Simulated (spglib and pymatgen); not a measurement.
```cif
data_Al2Ga2Yb2
_chemical_formula_sum 'Yb2 Al2 Ga2'
_space_group_name_H-M_alt 'P63/mmc'
_space_group_IT_number 194
_space_group_name_Hall '-P 6c 2c'
_cell_length_a 4.55593
_cell_length_b 4.55593
_cell_length_c 7.15233
_cell_angle_alpha 90.000
_cell_angle_beta 90.000
_cell_angle_gamma 120.000
loop_
_atom_site_label
_atom_site_type_symbol
_atom_site_symmetry_multiplicity
_atom_site_Wyckoff_symbol
_atom_site_fract_x
_atom_site_fract_y
_atom_site_fract_z
_atom_site_occupancy
Yb1 Yb 2 a 0.00000 0.00000 0.00000 1
Al1 Al 2 c 0.33333 0.66667 0.25000 1
Ga1 Ga 2 d 0.66667 0.33333 0.25000 1
```

**Question.** Which lines does a powder of this crystal give with neutron radiation (λ = 1.5401 Å)?

**Answer.** Simulated powder pattern, neutron, λ = 1.5401 Å (kinematic, ideal powder, no thermal factors, coherent scattering alone; the 30 strongest lines at most, above 1 %, up to 2θ = 90°):

```csv
2θ (°),d (Å),I/Imax (%),hkl
22.51,3.946,17,(1 0 -1 0)
25.76,3.455,5.8,(1 0 -1 1)
33.79,2.650,100,(1 0 -1 2)
39.52,2.278,64,(1 1 -2 0)
44.34,2.041,2.1,(1 0 -1 3)
45.95,1.973,4.5,(2 0 -2 0)
47.77,1.902,1.9,(2 0 -2 1)
51.02,1.788,14,(0004)
52.95,1.727,45,(2 0 -2 2)
56.43,1.629,6.5,(1 0 -1 4)
60.88,1.520,1.3,(2 0 -2 3)
62.18,1.491,5.6,(2 1 -3 0)
63.67,1.460,2.4,(2 1 -3 1)
66.39,1.407,55,(1 1 -2 4)
68.04,1.376,62,(2 1 -3 2)
69.86,1.345,1.0,(1 0 -1 5)
71.07,1.325,4.6,(2 0 -2 4)
71.68,1.315,25,(3 0 -3 0)
75.04,1.264,1.9,(2 1 -3 3)
84.50,1.145,7.6,(2 1 -3 4)
84.88,1.141,24,(1 0 -1 6)
85.08,1.139,20,(2 2 -4 0)
89.45,1.094,3.6,(3 1 -4 0)
```

Structure: Materials Project mp-1077295, relaxed with DFT. Analysis: spglib and pymatgen, 0.01 Å.
